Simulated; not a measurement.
H5Si2 (SMILES [SiH2-][SiH3]), charge -1, singlet, at a GFN2-xTB geometry (a gas-phase anion, which may not be bound at this level). Base run: PBE/STO-3G.

The input:
Input for the program:
```yaml
crystal:
  periodic: [false, false, false]
  atoms:
    - {symbol: Si, position_ang: [-0.00976104, 0.20719031, 1.16555194]}
    - {symbol: Si, position_ang: [0.00760232, -0.11378507, -1.03666789]}
    - {symbol: H, position_ang: [-1.12804607, -0.64901443, 1.68722910]}
    - {symbol: H, position_ang: [1.12824422, -0.61446770, 1.69998357]}
    - {symbol: H, position_ang: [0.03093376, -1.29399949, -1.96731720]}
    - {symbol: H, position_ang: [-1.16363399, 0.60709433, -1.61871141]}
    - {symbol: H, position_ang: [1.16272413, 0.64271389, -1.60556086]}
basis:
  gaussian:
    orbitals: STO-3G
hamiltonian:
  xc: pbe
total_charge: -1
```

The base run was repeated with changes; each row names its change, and settings that it needs were set with it.

| change | E (Eh) |
|---|---|
| base | -574.75174 |
| functional = cam_b3lyp | ? |
| functional = hf | -573.90111 |
| functional = lc_wpbe | -574.86801 |
| functional = b3lyp | -575.10587 |
| functional = BHLYP | ? |
| functional = B97M-V | ? |
| functional = wB97M-V | -575.11856 |
| functional = B2PLYP | -574.77213 |
| functional = pbe0; dispersion = d4 | -574.85145 |
| functional = hse06 | -574.83240 |
| functional = pbe0; dispersion = d3bjatm | -574.85024 |
| functional = b3lyp5 | ? |

Problem. Some entries are withheld; supply them.

Solution. 
- functional = cam_b3lyp, E (Eh): -575.04138
- functional = BHLYP, E (Eh): -575.08428
- functional = B97M-V, E (Eh): -575.04478
- functional = b3lyp5, E (Eh): -574.97756

Absolute energies of different levels of theory aren't comparable as measures of quality.

A gas-phase anion may not be bound at this level; its values then depend on the basis.
